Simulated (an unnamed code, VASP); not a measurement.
# InGaAg2Te2O2: VASP beside the unnamed code, part 2 of 2

Aim: how closely do two programs agree when they are given the same cell, functional and k mesh? The cell is invented: As first built, before any earlier steps moved the atoms (in the runner's words): O for Se in the InGaAg2Te2Se2 structure of space group C2. It may not be a known or stable phase. The structure shown is the end of the unnamed-code relaxation below.

VASP 6.6.1 and the unnamed code.

So far: The structure; the unnamed code: relaxation, PBEsol.

## 3. VASP: single point, PBEsol

Level of this step: PBEsol; plane waves and PAW (In_d, Ga_d, Ag, Te, O); invented cell (VASP).

The same cell, functional, mesh and smearing now go to VASP, with its own data sets and cutoff.

Lines of VASP's logs that name or quote its potential files are left out.

INCAR reads:

```
SYSTEM = InGaAg2Te2O2
PREC = Accurate
ENCUT = 520
EDIFF = 1E-06
NELM = 100
ISMEAR = 0
SIGMA = 0.03
LREAL = .FALSE.
ALGO = Normal
GGA = PS
NBANDS = 44
LASPH = .TRUE.
LORBIT = 11
LWAVE = .FALSE.
LCHARG = .FALSE.
KPAR = 2
ISIF = 2
```

POSCAR reads:

```
InGaAg2Te2O2
1.0
    4.1250704154     -4.7686926246      0.3520861481
    4.1250704154      4.7686926246      0.3520861481
   -3.7413588303      0.0000000000      3.9911689355
In Ga Ag Te O
1 1 2 2 2
Direct
    0.5210864834      0.4789135166      0.5000000000
    0.7197897101      0.2802102899      0.0000000000
    0.1712208130      0.8287791870      0.0000000000
    0.0821457045      0.9178542955      0.5000000000
    0.1114878482      0.3631593268      0.9528633197
    0.6368406732      0.8885121518      0.0471366803
    0.7896428623      0.5322095946      0.3801097008
    0.4677904054      0.2103571377      0.6198902992
```

KPOINTS reads:

```
Automatic mesh
0
Gamma
4 4 6
0 0 0
```

The projector-augmented-wave data sets are In_d, Ga_d, Ag, Te and O (PBE family, release 64).

Started as:

```console
mpirun -np 2 vasp_std
```

Numbers of over 12 decimals in the logs are rounded to 6 here.

The log of the run:

```text
[banner, memory and clock lines left out]
running    2 mpi-ranks, on    1 nodes
 distrk:  each k-point on    1 cores,    2 groups
 distr:  one band on    1 cores,    1 groups

 POSCAR found type information on POSCAR InGaAgTeO
 POSCAR found :  5 types and       8 ions
|                                                                             |
|               ----> ADVICE to this user running VASP <----                  |
|                                                                             |
|     You enforced a specific xc type in the INCAR file but a different       |
|     [... a line on the potential file left out ...]
|     I HOPE YOU KNOW WHAT YOU ARE DOING!                                     |
|                                                                             |

 LDA part: xc-table for (Slater+PW92), standard interpolation
 POSCAR, INCAR and KPOINTS ok, starting setup
 FFT: planning ... GRIDC
 FFT: planning ... GRID_SOFT
 FFT: planning ... GRID
 WAVECAR not read
 entering main loop
       N       E                     dE             d eps       ncg     rms          rms(c)
DAV:   1     0.741126335398E+03    0.74113E+03   -0.32796E+04  3156   0.195E+03
DAV:   2     0.807117657495E+02   -0.66041E+03   -0.63555E+03  3236   0.542E+02
DAV:   3    -0.315580383492E+02   -0.11227E+03   -0.10965E+03  3504   0.187E+02
DAV:   4    -0.394078812387E+02   -0.78498E+01   -0.77545E+01  3920   0.511E+01
DAV:   5    -0.396613703233E+02   -0.25349E+00   -0.25275E+00  3896   0.914E+00    0.159E+01
DAV:   6    -0.348275714396E+02    0.48338E+01   -0.23806E+01  4872   0.421E+01    0.118E+01
DAV:   7    -0.347545124428E+02    0.73059E-01   -0.38167E+00  3480   0.118E+01    0.586E+00
DAV:   8    -0.347245031467E+02    0.30009E-01   -0.10966E+00  3584   0.587E+00    0.290E+00
DAV:   9    -0.346873528572E+02    0.37150E-01   -0.20787E-01  5384   0.461E+00    0.978E-01
DAV:  10    -0.346852892159E+02    0.20636E-02   -0.55959E-02  3492   0.155E+00    0.630E-01
DAV:  11    -0.346842200096E+02    0.10692E-02   -0.18632E-02  4692   0.819E-01    0.282E-01
DAV:  12    -0.346844349405E+02   -0.21493E-03   -0.94268E-04  3588   0.232E-01    0.955E-02
DAV:  13    -0.346843813132E+02    0.53627E-04   -0.11459E-04  5220   0.139E-01    0.315E-02
DAV:  14    -0.346843813991E+02   -0.85985E-07   -0.14165E-04  3644   0.619E-02    0.143E-02
DAV:  15    -0.346843840615E+02   -0.26624E-05   -0.10636E-05  3532   0.232E-02    0.881E-03
DAV:  16    -0.346843832801E+02    0.78139E-06   -0.22966E-06  2400   0.164E-02
   1 F= -.34684383E+02 E0= -.34684128E+02  d E =-.511246E-03
```

From OUTCAR (step 3):

```text
ion  position               nearest neighbor table
   1  0.521  0.479  0.500-   7 2.08   8 2.08   6 2.75   5 2.75   2 3.33   2 3.33   3 3.56   3 3.56

  LATTYP: Found a base centered monoclinic cell.
 ALAT       =     8.2801378220
 B/A-ratio  =     1.1518389493
 C/A-ratio  =     0.6606865166
 COS(beta)  =    -0.6193830346

 Subroutine GETGRP returns: Found  2 space group operations
 (whereof  2 operations were pure point group operations)

The static configuration has the point symmetry C_2 .

 Found     34 irreducible k-points:

   k-points           NKPTS =     34   k-points in BZ     NKDIM =     34   number of bands    NBANDS=     44

   dimension x,y,z NGX =    48 NGY =   48 NGZ =   42
   dimension x,y,z NGXF=    96 NGYF=   96 NGZF=   84

   ENCUT  =  520.0 eV  38.22 Ry    6.18 a.u.  11.74 11.74 10.17*2*pi/ulx,y,z

   NELECT =      72.0000    total number of electrons

 k-points in reciprocal lattice and weights: Automatic mesh
   0.00000000  0.00000000  0.00000000       0.010
   0.25000000  0.00000000  0.00000000       0.042
   0.50000000  0.00000000  0.00000000       0.021
   0.25000000  0.25000000  0.00000000       0.021
   0.50000000  0.25000000  0.00000000       0.042
  -0.25000000  0.25000000  0.00000000       0.021
   0.50000000  0.50000000  0.00000000       0.010
  -0.00000000 -0.00000000  0.16666667       0.021
   0.25000000  0.00000000  0.16666667       0.042
[...]
-0.25000000  0.25000000  0.50000000       0.021
   0.50000000  0.50000000  0.50000000       0.010

 average (electrostatic) potential at core
       1 -95.3621       2 -64.3592       3 -72.9754       4 -72.8238       5 -88.6185
       6 -88.6185       7 -69.5556       8 -69.5556

 E-fermi :   5.5724

 k-point     1 :       0.0000    0.0000    0.0000
  band No.  band energies     occupation
    ...
     33       3.1228      2.00000
     34       4.2636      2.00000
     35       4.4896      2.00000
     36       4.7435      2.00000
     37       4.8678      2.00000
     38       7.3001      0.00000
     39       8.3608      0.00000
     40       8.6802      0.00000
     41       9.4026      0.00000
     42       9.6450      0.00000
    ...

 k-point     2 :       0.2500    0.0000    0.0000
  band No.  band energies     occupation
    ...
     32       3.2657      2.00000
     33       3.4334      2.00000
     34       3.8399      2.00000
     35       4.2541      2.00000
     36       4.5522      2.00000
     37       6.2875      0.00000
     38       7.3316      0.00000
     39       8.6121      0.00000
     40       9.0978      0.00000
     41       9.3844      0.00000
    ...

 k-point     3 :       0.5000    0.0000    0.0000
  band No.  band energies     occupation
    ...
     32       3.2579      2.00000
     33       3.5736      2.00000
     34       3.8383      2.00000
     35       4.0129      2.00000
     36       4.5887      2.00000
     37       7.4927      0.00000
     38       7.9394      0.00000
     39       8.9105      0.00000
     40       9.2317      0.00000
     41       9.4219      0.00000
    ...

  Total        0.1012809     -0.0052807      0.0155605      0.0000000      0.0000000     -0.0632186
  in kB        0.9568625     -0.0498900      0.1470096      0.0000000      0.0000000     -0.5972647
  external PRESSURE =       0.3513274 kB  Pullay stress =       0.0000000 kB

  energy-cutoff  :      520.00
  volume of cell :      169.59
      direct lattice vectors                 reciprocal lattice vectors
     4.125070415 -4.768692625  0.352086148     0.112230442 -0.104850541  0.105205858
     4.125070415  4.768692625  0.352086148     0.112230442  0.104850541  0.105205858
    -3.741358830  0.000000000  3.991168936    -0.019801108  0.000000000  0.231991420

 POSITION                                       TOTAL-FORCE (eV/Angst)
 -----------------------------------------------------------------------------------
      2.25439     -0.20111      2.34767        -0.000000      0.041467      0.000000
      4.12507     -2.09622      0.35209         0.000000     -0.008818      0.000000
      4.12507      3.13569      0.35209        -0.000000     -0.002527      0.000000
      2.25439      3.98524      2.34767        -0.000000      0.004842      0.000000
     -1.60705      1.20014      3.97016         0.012411     -0.004870     -0.009154
      6.11583      1.20014      0.72519        -0.012411     -0.004870      0.009154
      4.03061     -1.22762      1.98249         0.042326     -0.012612      0.005815
      0.47817     -1.22762      2.71285        -0.042326     -0.012612     -0.005815
 -----------------------------------------------------------------------------------
    total drift:                               -0.000000     -0.001448      0.000000

  FREE ENERGIE OF THE ION-ELECTRON SYSTEM (eV)
  ---------------------------------------------------
  free  energy   TOTEN  =       -34.6843832801 eV

  energy  without entropy=      -34.6838720337  energy(sigma->0) =      -34.68412766

 total charge
# of ion       s       p       d       tot
------------------------------------------
    1        0.780   0.693   9.966  11.439
    2        0.816   0.807  10.139  11.763
    3        0.320   0.198   9.254   9.772
    4        0.299   0.215   9.251   9.765
    5        1.375   2.007   0.037   3.419
    6        1.375   2.007   0.037   3.419
    7        1.567   3.372   0.000   4.939
    8        1.567   3.372   0.000   4.939
--------------------------------------------------
tot          8.099  12.671  38.684  59.454

[... 3 further parts left out ...]
```

The k-mesh is coarse for a metal. The PAW data sets were made with PBE, which is usual practice but a small mismatch for other functionals.

## 4. Side by side

Known differences besides the potentials themselves: the data sets hold 108 valence electrons in the unnamed code (default PAW (the set named soft_2) files) and 72 in VASP; the cutoff is 420 eV in the unnamed code and 520 eV in VASP; the unnamed code makes its cores anew for this functional, VASP keeps those of its PBE data sets; the unnamed code's pressure holds a Pulay correction, VASP's none. Total energies have different zeros and are not compared.

The two programs side by side:

| quantity | unnamed code | VASP | difference |
| --- | --- | --- | --- |
| pressure (GPa) | -0.02 | 0.04 | -0.05 |

At this near-relaxed geometry the largest component of a force difference is 44 meV/Å.

## 5. What the set-up changes

Further runs change the set-up of one program: the unnamed code's method, potentials or start, or VASP's data sets, cutoff or form of LDA. The table gives the unnamed code less VASP for each quantity, since a change that brings one quantity closer may part another.

| run | r.m.s. force difference (meV/Å) | pressure (GPa) |
| --- | --- | --- |
| as above | 17 | -0.054 |
| VASP with the data sets In_d_GW, Ga_d_GW, Ag_sv_GW, Te_GW and O_GW and a cutoff of 670 eV | 4.7 | 0.11 |
| VASP with the data sets In_d, Ga_h, Ag, Te and O_h and a cutoff of 1230 eV | 18 | -0.090 |

## 6. Summary of results

```json
{
 "r.m.s. force difference (single point, PBEsol)": "17 meV/Å"
}
```

What this shows: The r.m.s. force difference is 17 meV/Å (single point, PBEsol), beyond the 12 meV/Å picked in this series as the mark of a large difference. Single point, PBEsol, VASP with the data sets In_d_GW, Ga_d_GW, Ag_sv_GW, Te_GW and O_GW and a cutoff of 670 eV: r.m.s. force difference goes from 17 to 4.7 meV/Å; the difference in pressure goes from -0.054 to 0.11 GPa. Single point, PBEsol, VASP with the data sets In_d, Ga_h, Ag, Te and O_h and a cutoff of 1230 eV: the difference in pressure goes from -0.054 to -0.090 GPa. Such differences can come from data sets, numerical settings and the points named under the comparisons, not from the functional's error against experiment.

[Lines on the potential files, build, host, timing and source positions are cut from VASP's logs without a mark.]

[Logs are printed without paths, hosts, clocks, repeated set-up lines and the standing remarks that a program may print on its own settings, such as how far it seeks lower states.]

[Hosts, paths, dates, database ids (printed as entryN), source tags and the programs' standing remarks are cut or masked in the printed files.]
